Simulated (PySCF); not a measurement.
Gas-phase reaction: 3 SiH₄ = c-Si₃H₆ + 3 H₂

Method: PySCF energies plus ideal-gas RRHO corrections (1 bar). † marks an energy on the PBE0/def2-TZVP geometry and frequencies; other levels use their own. CCSD(T) freezes the core. 6-31G* has spherical d functions here. All species are closed-shell singlets. c-Si₃H₆: computed as isolated molecules; such fragments, hydroxides, amides, oligomers or adducts are transient or little studied in the gas. CCSD(T) isn't extrapolated to the basis-set limit; its ΔH°(298 K) is 210.0 kJ in def2-SVP and 181.9 kJ in def2-TZVPP. The harmonic model lacks anharmonicity and excited electronic states, which grow with temperature; levels with a mode under 35 cm⁻¹ are left out.

```csv
level,"ΔE electronic, kJ","ΔH°(298 K), kJ","ΔS°(298 K), J/K","ΔG°(1600 K), kJ"
BLYP/def2-TZVP†,200,178,85,-13
CCSD(T)/def2-SVP†,233,210,85,19
HF/6-31G*,296,270,75,90
M06-2X/def2-TZVP†,191,168,85,-23
PBE/def2-SVP,176,155,87,-38
PBE/def2-TZVP†,156,134,85,-57
PBE0/def2-QZVP†,181,159,85,-32
PBE0/def2-SVP†,196,174,85,-17
PBE0/def2-TZVP,180,157,85,-34
LDA/def2-TZVP†,163,140,85,-50
ωB97X-V/def2-TZVP†,207,184,85,-7
```
ΔH° is lowest at PBE/def2-TZVP† and highest at HF/6-31G*. No reference value is set beside these.
